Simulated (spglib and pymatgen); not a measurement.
Space group Im-3m (No. 229); a = 8.2764 Å, b = 8.2764 Å, c = 8.2764 Å, α = 90.00°, β = 90.00°, γ = 90.00°

| atom | site | symmetry | x | y | z |
|---|---|---|---|---|---|
| Tm | 8c | .-3m | 0.2500 | 0.2500 | 0.2500 |
| Ge | 12e | 4m.m | 0.0000 | 0.0000 | 0.3108 |
| Os | 12d | -4m.2 | 0.0000 | 0.2500 | 0.5000 |
| Os | 2a | m-3m | 0.0000 | 0.0000 | 0.0000 |

### Question
Describe the stacking of atomic layers parallel to (001) and the surface mesh of an ideal cut.

### Answer
Surface mesh 8.276 Å × 8.276 Å, angle 90.0°, area 68.50 Å². The stacking repeats (up to a lateral shift) every 4.138 Å. Layers (atoms within 0.1 Å grouped), per mesh:

| layer | height (Å) | atoms | gap to next (Å) |
|---|---|---|---|
| 1 | 0.00 | Ge4 Os5 | 1.57 |
| 2 | 1.57 | Ge | 0.50 |
| 3 | 2.07 | Os2 Tm4 | 0.50 |
| 4 | 2.57 | Ge | 1.57 |

Coordinates from mp-1190044 of the Materials Project (computed, not measured). Worked out with spglib and pymatgen to 0.01 Å.
